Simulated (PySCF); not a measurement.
Gas-phase reaction: 2 GaCl2 + 5 O = Ga2O + 4 ClO

Computed with PySCF (xtb for GFN2) and rigid-rotor harmonic-oscillator thermochemistry at 1 bar. † marks an energy on the PBE0/def2-TZVP geometry and frequencies; other levels use their own. Open shells (unrestricted): GaCl2 (multiplicity 2), O (multiplicity 3), ClO (multiplicity 2); the rest are closed-shell singlets. GFN2 has no spin-polarisation term. Spin-orbit splitting is ignored; it lowers the true energy and changes the entropy of O, ClO. Ga: all electrons, no relativistic terms. GaCl2: computed as isolated molecules; such fragments, hydroxides, amides, oligomers or adducts are transient or little studied in the gas.

GFN2-xTB gives ΔH°(298 K) = -2217 kJ.

Q: What do PBE0/def2-QZVP†, PBE/def2-TZVP†, ωB97M-V/def2-TZVP† give?

A: PBE0/def2-QZVP†: -620 kJ; PBE/def2-TZVP†: -867 kJ; ωB97M-V/def2-TZVP†: -627 kJ. For scale, ΔH°(298 K) is -2217 kJ at this level, -627 kJ at ωB97M-V/def2-TZVP†, and runs from -2217 to -485 kJ over the 13 levels computed († marks an energy on the PBE0/def2-TZVP geometry).
